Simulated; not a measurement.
## What TlBiO3 (model cell, started as cubic perovskite with Bi in the octahedra) distorts into

Which phase does TlBiO3 (model cell, started as cubic perovskite with Bi in the octahedra) fall into along its unstable mode, and how much energy does it gain?

Calculated with an electronic-structure code; DFT PBEsol, scalar-relativistic, plane waves, PAW; PAW set soft_1.

The structure was built from a prototype and need not be the compound's stable phase.

### Step 1. Starting point

It takes space group Pm-3m (No. 221, cubic). Conventional cell: a = 4.242 Å, b = 4.242 Å, c = 4.242 Å, α = 90.00°, β = 90.00°, γ = 90.00°. Tl has 12 O at 3.00 Å nearest. Nearest to Bi lie 6 O at 2.12 Å. Nearest to O lie 2 Bi at 2.12 Å. Farther neighbours and most contacts between anions are not listed.

### Step 2. Phonons on a q mesh

The cell comes from relaxations at this level that are not shown. Stability and thermal properties need the whole zone. Linear response on a 4×4×4 q mesh gives force constants as far as a supercell of that size would.

input.yaml reads:

```yaml
crystal:
  lattice:
    - [4.2417336508, 0.0, 0.0]
    - [0.0, 4.2417336508, 0.0]
    - [0.0, 0.0, 4.2417336508]
  atoms:
    - { symbol: Tl, position: [0.0, 0.0, 0.0] }
    - { symbol: Bi, position: [0.5, 0.5, 0.5] }
    - { symbol: O, position: [0.5, 0.5, 0.0] }
    - { symbol: O, position: [0.5, 0.0, 0.5] }
    - { symbol: O, position: [0.0, 0.5, 0.5] }
kpoints:
  mp_grid: { grid: [8, 8, 8] }
hamiltonian:
  xc: pbesol
  pseudopotentials: { kind: paw, paw: { folder: soft_1 }, xc_functional: pbe }
scf:
  occupations: { method: methfessel_paxton, width: 0.2 }
output:
  eigenvalues: true
phonons:
  method: dfpt
  qmesh: [4, 4, 4]
  temperatures: { t_max: 1000, t_step: 50 }
  qpath:
    path:
      - [[0.0, 0.0, 0.0], [0.0, 0.5, 0.0], [0.5, 0.5, 0.0], [0.0, 0.0, 0.0], [0.5, 0.5, 0.5], [0.0, 0.5, 0.0]]
      - [[0.5, 0.5, 0.5], [0.5, 0.5, 0.0]]
    npoints: 10
```

Command:

```bash
dft run input.yaml --threads 4 --pin off --max-ram 16384MiB --backend cpu --events-out ev --progress --plain --runs-dir out
```

Numbers of over 12 decimals in the logs are rounded to 6 here.

Log:

```text
Engine: dft, aarch64-unknown-linux-gnu
Pseudopotentials: kind: paw
Pseudopotential: Tl, paw, valence charge 13, recommended cutoff 420 eV (normal), soft_1/Tl.paw
Pseudopotential: Bi, paw, valence charge 15, recommended cutoff 420 eV (normal), soft_1/Bi.paw
Pseudopotential: O, paw, valence charge 6, recommended cutoff 420 eV (normal), soft_1/O.paw
Functional definition: PBEsol
  exchange = pbesol_x
  correlation = pbesol_c
Crystal: 5 atoms, lattice volume = 76.319 Å³
Basis set: ecut = 420 eV, 1503 PW (Γ), exchange–correlation on 60×60×60 points (8 copies of the dense FFT grid, shifted against one another)
Bands: 28, of which v1, the nominal top of the filled ones, is band 23 counted from 1 (22 counted from 0)
Symmetry: 48 space group operations
k-points: 35 of 512
Non-local potential: Tl, projectors of the file, l = 0: 2, l = 1: 2, l = 2: 2, l = 3: 1
Non-local potential: Bi, projectors of the file, l = 0: 2, l = 1: 2, l = 2: 2, l = 3: 1
Non-local potential: O, projectors of the file, l = 0: 2, l = 1: 2, l = 2: 1
PAW form: soft (Blöchl's): semilocal exchange-correlation on the pseudo side does not see the compensation charge
PAW frozen core: Tl, regenerated for the run's functional, and the local potential with it (the file was generated under x = pbe(κ = 0.804, μ = 0.219515), c = pbe(β = 0.066725))
PAW frozen core: Bi, regenerated for the run's functional, and the local potential with it (the file was generated under x = pbe(κ = 0.804, μ = 0.219515), c = pbe(β = 0.066725))
PAW frozen core: O, regenerated for the run's functional, and the local potential with it (the file was generated under x = pbe(κ = 0.804, μ = 0.219515), c = pbe(β = 0.066725))
PAW one-centre angular grid: Tl, 590 points (default); XC on 64 Gauss nodes
PAW one-centre angular grid: Bi, 590 points (default); XC on 64 Gauss nodes
PAW one-centre angular grid: O, 110 points (default); XC on 64 Gauss nodes
Initial density: superposition of atomic densities (chi_scale 0.1, normalization cell, long waves kept (reshape's long-wave potential 0.04 eV rms))
Initial wavefunctions: pseudopotential atomic-orbital guess
Functional: x = pbesol(κ = 0.804, μ = 0.123457), c = pbesol(β = 0.046)
SCF iter   1: F=—  HF=-25221.870294 eV  |F-HF|=—  |Δ(HF+E_count)|=         —  Δρ=6.17e-2  dr2=3.42e0  ethr=3.10e-3  ⟨swp⟩=5.6  Hψ=4224  notcnv=0
preconditioner: auto → Kerker (q_TF=auto, 2.508 Å⁻¹)  [metal: Δε(μ)=0.008 eV  Ē_g=15.964 eV  σ=0.200 eV  W_gap=0.03  n_scr=18 (ndim 8)  ℏωp=28.8 eV  f_vac=0.000  D(μ)=2.07/eV (n_scr^D=18)]
SCF iter   2: F=—  HF=-25221.174797 eV  |F-HF|=—  |Δ(HF+E_count)|=   6.95e-1  S|Δr|=    0.00e0  Δρ=3.34e-2  dr2=1.39e0  ethr=3.10e-3  ⟨swp⟩=2.1  Hψ=1915  notcnv=0  defer=28
SCF iter   3: F=—  HF=-25220.726932 eV  |F-HF|=—  |Δ(HF+E_count)|=   4.48e-1  S|Δr|=    0.00e0  Δρ=8.34e-3  dr2=1.50e-1  ethr=3.03e-3  ⟨swp⟩=2.3  Hψ=1657  notcnv=0  defer=28
SCF iter   4: F=—  HF=-25220.670294 eV  |F-HF|=—  |Δ(HF+E_count)|=   5.66e-2  S|Δr|=    0.00e0  Δρ=2.47e-3  dr2=1.15e-2  ethr=3.27e-4  ⟨swp⟩=1.4  Hψ=1268  notcnv=0  defer=23
SCF iter   5: F=—  HF=-25220.667383 eV  |F-HF|=—  |Δ(HF+E_count)|=   2.91e-3  S|Δr|=    0.00e0  Δρ=8.15e-4  dr2=6.34e-4  ethr=2.50e-5  ⟨swp⟩=2.2  Hψ=1406  notcnv=0  defer=23
SCF iter   6: F=—  HF=-25220.667471 eV  |F-HF|=—  |Δ(HF+E_count)|=   8.79e-5  S|Δr|=    0.00e0  Δρ=2.07e-4  dr2=3.28e-5  ethr=1.38e-6  ⟨swp⟩=2.3  Hψ=1441  notcnv=0  defer=23
SCF iter   7: F=—  HF=-25220.667495 eV  |F-HF|=—  |Δ(HF+E_count)|=   2.43e-5  S|Δr|=    0.00e0  Δρ=5.15e-5  dr2=2.26e-6  ethr=7.14e-8  ⟨swp⟩=2.4  Hψ=1563  notcnv=0  defer=23
SCF iter   8: F=—  HF=-25220.667499 eV  |F-HF|=—  |Δ(HF+E_count)|=   3.25e-6  S|Δr|=    0.00e0  Δρ=1.48e-5  dr2=1.97e-7  ethr=4.91e-9  ⟨swp⟩=2.0  Hψ=1449  notcnv=0  defer=24
SCF iter   9: F=—  HF=-25220.667499 eV  |F-HF|=—  |Δ(HF+E_count)|=   1.34e-7  S|Δr|=    0.00e0  Δρ=2.84e-6  dr2=4.30e-9  ethr=4.28e-10  ⟨swp⟩=2.5  Hψ=1670  notcnv=0  defer=24
SCF iter  10: F=—  HF=-25220.667499 eV  |F-HF|=—  |Δ(HF+E_count)|=  4.18e-10  S|Δr|=    0.00e0  Δρ=6.29e-7  dr2=3.01e-10  ethr=9.35e-12  ⟨swp⟩=2.0  Hψ=1722  notcnv=0  defer=24
SCF iter  11: F=-25220.667499 eV  HF=-25220.667499 eV  |F-HF|=7.28e-12  |Δ(HF+E_count)|=  9.46e-11  S|Δr|=    0.00e0  Δρ=1.44e-7  dr2=8.43e-12  ethr=1.00e-12  ⟨swp⟩=9.1  Hψ=5712  notcnv=0
SCF 1 converged in 11 iterations: F = -25220.667499 eV  dr2 = 8.43e-12
  greatest PAW one-centre occupation: 0.993 electrons in one spin orbital (limit 2), on the Bi atom at site 1 (counted from 0), in its partial waves of l = 2
Initial density: read from a saved state, or passed on in memory by an earlier SCF of this step, an earlier step, the calling program or the single point that the run made first
iter 1 solved again at ethr=1.03e-7 eV; its pass at ethr=3.10e-3 eV (dr2=4.76e-5 eV) is discarded
SCF iter   1: F=—  HF=-25220.667504 eV  |F-HF|=—  |Δ(HF+E_count)|=         —  Δρ=6.29e-7  dr2=2.50e-10  ethr=1.03e-7  ⟨swp⟩=3.5  Hψ=7012  notcnv=0
eigensolver tolerance schedule: the retry pair's looser diagonalisation over-reported the residual by 190386.26 of it (diagonalisation noise at an unbounded share of the residual, at the tolerance the schedule requests for it); recorded, not acted on — ethr = c·dr2/N_el stays at c = 1.0e-1
preconditioner: auto → Kerker (q_TF=auto, 2.508 Å⁻¹)  [metal: Δε(μ)=0.078 eV  Ē_g=15.867 eV  σ=0.200 eV  W_gap=0.32  n_scr=18 (ndim 8)  ℏωp=28.8 eV  f_vac=0.001  D(μ)=2.26/eV (n_scr^D=18)]
SCF iter   2: F=—  HF=-25220.667499 eV  |F-HF|=—  |Δ(HF+E_count)|=   5.79e-6  S|Δr|=    0.00e0  Δρ=3.84e-7  dr2=6.43e-11  ethr=1.00e-12  ⟨swp⟩=4.0  Hψ=2760  notcnv=0
SCF iter   3: F=—  HF=-25220.667499 eV  |F-HF|=—  |Δ(HF+E_count)|=  1.82e-11  S|Δr|=    0.00e0  Δρ=2.46e-7  dr2=2.66e-11  ethr=1.00e-12  ⟨swp⟩=1.0  Hψ=980  notcnv=0
SCF iter   4: F=-25220.667499 eV  HF=-25220.667499 eV  |F-HF|=1.09e-11  |Δ(HF+E_count)|=  3.64e-12  S|Δr|=    0.00e0  Δρ=3.33e-8  dr2=6.89e-13  ethr=1.00e-12  ⟨swp⟩=2.7  Hψ=3127  notcnv=0
SCF 2 converged in 4 iterations: F = -25220.667499 eV  dr2 = 6.89e-13
phonons: the bands overlap, so this run is a metal and interpolates without the dipole-dipole term. If the crystal is really an insulator or semiconductor, its LO-TO splitting is missing
NSCF: frozen V_eff on 35 k-points
WARN: eigensolver did not converge in 3 slots of this pass, the one above among them; of largest residual over every band (k=1): 1 band(s) unlocked (lowest unlocked band 27, counted from 0; max residual 8.22e-5 eV among the unlocked bands, 8.22e-5 eV over every band); of lowest unlocked band (k=1): band 27
NSCF: frozen V_eff on 125 k-points
DFPT response loops at q = (0, 0, 0) (fractional): preconditioner auto → Kerker (q_TF=auto, 2.508 Å⁻¹) (partly filled bands, converged f_vac=0.001); β = 1.00, the filter's whole step (`scf.mixing.beta` (0.50) is not read by the response loops under this deck's `scf.mixing.preconditioner`; to damp them name `kerker` or `kerker_dos`, under which they read `scf.mixing.beta`, and type it under 1.00, their step now; both keys bind the ground state too); Broyden in place of MSR1
NSCF: frozen V_eff on 400 k-points
DFPT response loops at q = (0, 0, 0.25) (fractional): mixed as the last ones told, above
NSCF: frozen V_eff on 250 k-points
DFPT response loops at q = (0, 0, -0.5) (fractional): mixed as the last ones told, above
NSCF: frozen V_eff on 640 k-points
DFPT response loops at q = (0, 0.25, 0.25) (fractional): mixed as the last ones told, above
NSCF: frozen V_eff on 400 k-points
DFPT response loops at q = (0, 0.25, -0.5) (fractional): mixed as the last ones told, above
NSCF: frozen V_eff on 250 k-points
DFPT response loops at q = (0, -0.5, -0.5) (fractional): mixed as the last ones told, above
NSCF: frozen V_eff on 1024 k-points
DFPT response loops at q = (0.25, 0.25, 0.25) (fractional): mixed as the last ones told, above
NSCF: frozen V_eff on 640 k-points
DFPT response loops at q = (0.25, 0.25, -0.5) (fractional): mixed as the last ones told, above
NSCF: frozen V_eff on 400 k-points
DFPT response loops at q = (0.25, -0.5, -0.5) (fractional): mixed as the last ones told, above
NSCF: frozen V_eff on 250 k-points
DFPT response loops at q = (-0.5, -0.5, -0.5) (fractional): mixed as the last ones told, above
SCF converged after 11 iterations
Stability not checked: this state was not tested for a lower state beside it, because cold or Methfessel-Paxton smearing, or corrected tetrahedra, fill the levels in a way that the test cannot read (fill_not_monotonic; see scf.lower_state_search)
Free energy (F): -25220.667499 eV
Harris-Foulkes:  -25220.667499 eV  (|F-HF|=7.28e-12)
Internal energy: -25220.665262 eV  (E = F + TS)
E sigma→0 (E₀):  -25220.666939 eV
Entropy (-TS):   -0.002237 eV (-0.447 meV/atom)
Fermi energy:    8.908278 eV
--- Per-component energies (eV) ---
  E_band       = -64.580899
  E_kinetic    = 1020.264359
  E_local      = -2925.656047  (includes V_loc(G=0)·N_el)
  E_nonlocal   = 891.088571
  E_hartree    = 1069.806802
  E_xc         = -543.535742
  E_vxc        = -522.337633  (∫ρ·V_xc dr)
  E_paw        = -21020.151118  (= ΣΔE_a)
  E_vpaw       = -667.556266  (= ΣTr[D̂ρ^β])
  E_aug_tail   = 0.002501  (compensation charges beyond the density's cutoff)
  E_ewald      = -3712.718578
  E_core_change = 0.233991  (= ΣΔE_core)
  E_smearing   = -0.002237  (= −TS)
  E_closure    = 0.000000  (closes the sum)
  Σ components = -25220.667499   (vs F -25220.667499, Δ=0.00e0)
--- Band table (eV; the first three rows and the last of 35) ---
  k-point 0: bands = [... 19 lower, 7.2419, 7.2419, 7.5593, 7.5593, 7.5593, 16.7510, 16.7510, 16.7510, ... 1 higher]
  k-point 1: bands = [... 19 lower, 7.2432, 7.5463, 7.5573, 7.5573, 7.6536, 15.9492, 16.6313, 16.6313, ... 1 higher]
  k-point 2: bands = [... 19 lower, 7.2251, 7.5140, 7.5687, 7.5687, 8.5527, 14.5991, 16.3423, 16.3423, ... 1 higher]
  k-point 34: bands = [... 19 lower, 7.4850, 8.4467, 8.4467, 8.4467, 13.7794, 13.9993, 13.9993, 13.9993, ... 1 higher]
--- Phonons (Γ-DFPT): 4 representative perturbations + reference (Σ response iterations 12) ---
  ASR residual: 3.240e-5 → 0.000e0 eV/Å²; symmetrization residual: 1.128e-5 eV/Å²
  ASR residual per site (eV/Å²): 3.24e-5 2.38e-7 9.53e-6 9.53e-6 9.53e-6
  Γ frequencies (cm⁻¹): -32.76 -32.76 -32.76 0.00 0.00 0.00 116.84 116.84 116.84 156.32 156.32 156.32 534.25 534.25 534.25
--- Phonons (arbitrary-q DFPT): 10 irreducible q on the 4×4×4 mesh ---
  q = [0.0000, 0.0000, 0.0000] (star 1, of the zone-centre solve; hermiticity 1.44e-6, symmetrization 2.56e-12): -32.76 -32.76 -32.76 -0.00 0.00 0.00 116.84 116.84 116.84 156.32 156.32 156.32 534.25 534.25 534.25
  q = [0.0000, 0.0000, 0.2500] (star 6, 9 solved perturbations in 1560 linear systems a pass and spin channel, the states on 200 of 512 k-point pairs; hermiticity 1.33e-6, symmetrization 8.23e-13): -16.61 15.64 15.64 50.29 50.29 63.36 126.15 126.15 132.12 157.95 157.95 159.48 521.88 537.62 537.62
  q = [0.0000, 0.0000, -0.5000] (star 3, 9 solved perturbations in 975 linear systems a pass and spin channel, the states on 125 of 512 k-point pairs; hermiticity 1.11e-6, symmetrization 1.56e-12): 26.66 26.66 68.29 70.48 70.48 81.10 139.20 139.20 152.58 152.58 158.96 162.84 519.53 537.77 537.77
  q = [0.0000, 0.2500, 0.2500] (star 12, 9 solved perturbations in 2460 linear systems a pass and spin channel, the states on 320 of 512 k-point pairs; hermiticity 1.00e-6, symmetrization 4.12e-14): -34.39 27.42 49.35 57.92 70.63 104.57 130.25 133.24 138.76 156.52 161.11 177.59 508.46 541.04 544.04
  q = [0.0000, 0.2500, -0.5000] (star 12, 15 solved perturbations on 200 of 512 k-point pairs; hermiticity 7.85e-7, symmetrization 1.82e-14): -34.22 32.52 43.90 55.41 82.74 115.39 117.88 152.71 159.90 161.92 168.54 185.58 502.51 535.57 542.44
  q = [0.0000, -0.5000, -0.5000] (star 3, 9 solved perturbations in 975 linear systems a pass and spin channel, the states on 125 of 512 k-point pairs; hermiticity 1.02e-6, symmetrization 1.78e-13): -77.53 16.33 16.33 34.94 91.19 130.04 130.04 165.40 165.40 176.42 193.62 193.62 505.46 506.59 545.66
  q = [0.2500, 0.2500, 0.2500] (star 8, 4 solved perturbations in 1376 linear systems a pass and spin channel, the states on 512 of 512 k-point pairs; hermiticity 4.87e-7, symmetrization 1.23e-12): -7.01 -7.01 43.17 66.75 66.75 102.55 137.87 142.21 150.78 150.78 180.57 180.57 511.62 511.62 558.47
  q = [0.2500, 0.2500, -0.5000] (star 12, 9 solved perturbations in 2460 linear systems a pass and spin channel, the states on 320 of 512 k-point pairs; hermiticity 8.12e-7, symmetrization 4.77e-13): -26.43 27.40 35.41 59.21 60.38 87.20 143.24 150.56 153.83 182.20 186.99 187.02 501.89 513.88 548.96
  q = [0.2500, -0.5000, -0.5000] (star 6, 9 solved perturbations in 1560 linear systems a pass and spin channel, the states on 200 of 512 k-point pairs; hermiticity 8.34e-7, symmetrization 1.82e-13): -77.08 21.46 21.46 32.67 66.28 66.28 145.91 172.87 180.83 180.83 196.73 196.73 504.63 505.49 541.23
  q = [-0.5000, -0.5000, -0.5000] (star 1, 4 solved perturbations in 350 linear systems a pass and spin channel, the states on 125 of 512 k-point pairs; hermiticity 6.36e-7, symmetrization 1.26e-12): -78.91 -78.91 -78.91 31.07 31.07 31.07 184.93 184.93 184.93 199.08 199.08 199.08 504.08 504.08 546.19
  sum rule: each row above includes the acoustic sum rule's correction from the zone centre's row sums; it moved no ω² by more than (0.40 cm⁻¹)²
  mesh force constants: q→R imaginary residual 1.12e-18; ASR residual 3.240e-5 → 0.000e0 eV/Å²; symmetrization residual 1.599e-14 eV/Å²
  interpolated dispersion: 62 rows × 15 modes
  density of states and harmonic sums: on the 16×16×16 q-mesh, interpolated from the force constants of a 4×4×4 supercell (no non-analytic term)
  largest difference from the sums on the solved wave vectors: F 3.29e-2 eV, S 4.06e-5 and C_V 7.71e-6 eV/K
  zero-point energy: 0.174052 eV/cell   skipped modes (ω ≤ 0): 203, of them read as no rigid motion or as one in doubt: 200 (1.097e0 modes/cell left out, lowest -78.91 cm⁻¹)   left out of the sums: 7.32e-2 of the cell's modes: C_V's classical limit lies that fraction below 3 k_B per atom; for a crystal, a wire or a layer, F and S can be off by more, and a phonons.interpolated_qmesh denser along its periods is the remedy for the sampling
```

Elapsed: 14 min, on 4 threads of Arm Neoverse V1, shared host; peak memory 2.6 GiB; 56 min of CPU time.

The column dr2 measures how far the density is from self-consistency, as an energy; F and HF (Harris–Foulkes) agree once it is small.

This step gave:

| Property | Result |
| --- | --- |
| volume per atom | 15.26 Å³ |
| gap on the k-mesh | 0 eV |
| sum-rule residual before enforcement | 3.24e-5 eV/Å² |
| lowest frequency on the path | -78.91 cm⁻¹ |
| point group | m-3m |
| highest frequency on the path or at a solved wavevector | 559.1 cm⁻¹ |
| highest optical mode at the zone centre (no LO-TO term) | 534.2 cm⁻¹ |
| lowest optical zone-centre mode | -32.76 cm⁻¹ |
| lowest mode on the q mesh (acoustic modes at Γ apart) | -78.91 cm⁻¹ |

Frequencies (cm⁻¹) solved at each irreducible wavevector; negative means imaginary. Frequencies by wavevector, by row:

```tsv
q in reciprocal lattice units	star	mode 1	mode 2	mode 3	mode 4	mode 13	mode 14	mode 15
0 0 0	1	-32.8	-32.8	-32.8	0	534.2	534.2	534.2
0 0 0.25	6	-16.6	15.6	15.6	50.3	521.9	537.6	537.6
0 0 -0.5	3	26.7	26.7	68.3	70.5	519.5	537.8	537.8
0 0.25 0.25	12	-34.4	27.4	49.4	57.9	508.5	541	544
0 0.25 -0.5	12	-34.2	32.5	43.9	55.4	502.5	535.6	542.4
0 -0.5 -0.5	3	-77.5	16.3	16.3	34.9	505.5	506.6	545.7
0.25 0.25 0.25	8	-7	-7	43.2	66.8	511.6	511.6	558.5
0.25 0.25 -0.5	12	-26.4	27.4	35.4	59.2	501.9	513.9	549
0.25 -0.5 -0.5	6	-77.1	21.5	21.5	32.7	504.6	505.5	541.2
-0.5 -0.5 -0.5	1	-78.9	-78.9	-78.9	31.1	504.1	504.1	546.2
```

Interpolated from a 4×4×4 q mesh. Phonon branches along the path, in cm⁻¹:

```tsv
point	branch 1	branch 2	branch 3	branch 4	branch 12	branch 13	branch 14	branch 15
Γ	-33	-33	-33	0	156	534	534	534
halfway	-17	16	16	50	160	522	538	538
X	27	27	68	70	163	520	538	538
halfway	-34	32	44	55	186	502	536	542
M	-78	16	16	35	194	506	507	546
halfway	-34	27	49	58	178	508	541	544
Γ	-33	-33	-33	0	156	534	534	534
halfway	-7	-7	43	67	181	512	512	558
R	-79	-79	-79	31	199	504	504	546
halfway	-26	27	35	59	187	502	514	549
X	27	27	68	70	163	520	538	538
jump to R	-79	-79	-79	31	199	504	504	546
halfway	-77	22	22	33	197	505	506	541
M	-78	16	16	35	194	506	507	546
```

Symmetry leaves 10 wavevectors to solve. The lowest mode among them, the acoustic zeros apart, lies at q = (-0.5, -0.5, -0.5) and is imaginary, 78.9i cm⁻¹, so the energy falls along it.

### Step 3. The mode frozen in, largest atomic shift 0 Å

The mode followed lies at q = (0, -0.5, -0.5) with frequency 77.5i cm⁻¹, one of the unstable modes though not the softest. At small amplitude the distorted cell has space group no. 127 by a symmetry search on the positions. The undistorted cell that holds it gives the zero of energy on the same k mesh.

System of this step: TlBiO3 (model cell, started as cubic perovskite with Bi in the octahedra). It takes space group Pm-3m (No. 221, cubic). The conventional cell has a = 4.242 Å, b = 4.242 Å, c = 4.242 Å, α = 90.00°, β = 90.00°, γ = 90.00°. Tl has 12 O at 3.00 Å nearest. Nearest to Bi lie 6 O at 2.12 Å. Nearest to O lie 2 Bi at 2.12 Å. O has 2 Bi at 2.12 Å nearest. Farther neighbours and most contacts between anions are not listed.

input.yaml reads:

```yaml
crystal:
  lattice:
    - [-4.2417336508, 0.0, 0.0]
    - [0.0, -4.2417336508, -4.2417336508]
    - [0.0, -4.2417336508, 4.2417336508]
  atoms:
    - { symbol: Tl, position: [0.0, 0.5, 0.5] }
    - { symbol: Tl, position: [0.0, 0.0, 0.0] }
    - { symbol: Bi, position: [0.5, 0.0, 0.5] }
    - { symbol: Bi, position: [0.5, 0.5, 0.0] }
    - { symbol: O, position: [0.5, 0.25, 0.25] }
    - { symbol: O, position: [0.5, 0.75, 0.75] }
    - { symbol: O, position: [0.5, 0.25, 0.75] }
    - { symbol: O, position: [0.5, 0.75, 0.25] }
    - { symbol: O, position: [0.0, 0.0, 0.5] }
    - { symbol: O, position: [0.0, 0.5, 0.0] }
kpoints:
  mp_grid: { grid: [8, 6, 6] }
hamiltonian:
  xc: pbesol
  pseudopotentials: { kind: paw, paw: { folder: soft_1 }, xc_functional: pbe }
scf:
  occupations: { method: methfessel_paxton, width: 0.2 }
output:
  forces: true
  stress: true
  eigenvalues: true
```

Log:

```text
[...]
Crystal: 10 atoms, lattice volume = 152.637 Å³
Basis set: ecut = 420 eV, 2995 PW (Γ), exchange–correlation on 60×90×90 points (8 copies of the dense FFT grid, shifted against one another)
Bands: 56, of which v1, the nominal top of the filled ones, is band 46 counted from 1 (45 counted from 0)
Symmetry: 32 space group operations
[...]
k-points: 50 of 288
[...]
k-point 0: bands = [... 42 lower, 7.5561, 7.5562, 7.5562, 8.4773, 9.0022, 12.1763, 13.9219, 13.9219, ... 6 higher]
  k-point 1: bands = [... 42 lower, 7.5525, 7.5849, 7.6287, 8.3795, 9.0026, 11.5689, 14.0435, 14.0980, ... 6 higher]
  k-point 2: bands = [... 42 lower, 7.5426, 7.7006, 8.1595, 8.3761, 8.8629, 10.3702, 14.1046, 14.5026, ... 6 higher]
  k-point 49: bands = [... 42 lower, 8.4778, 8.4778, 9.0025, 9.0025, 12.1774, 12.1774, 13.9217, 13.9217, ... 6 higher]
[key lines of the parts left out:]
SCF converged after 9 iterations
Free energy (F): -50441.339205 eV
Fermi energy:    8.931868 eV
P = ⅓ Tr σ = -0.0329 GPa (-0.329 kbar)
```

Run time: 7.4 s. Hardware: 4 threads; peak memory 0.68 GiB; 29 s of CPU time.

Numbers from this step:

```yaml
pressure: -0.03292 GPa
energy_from_the_undistorted_cell: 0 meV/atom
```

The run ends at a pressure of -0.03 GPa.

(Continued in part 2 of 3.)

[Logs are printed without paths, hosts, clocks, repeated set-up lines and the standing remarks that a program may print on its own settings, such as how far it seeks lower states.]

[Hosts, paths, dates, database ids (printed as entryN), source tags and the programs' standing remarks are cut or masked in the printed files.]
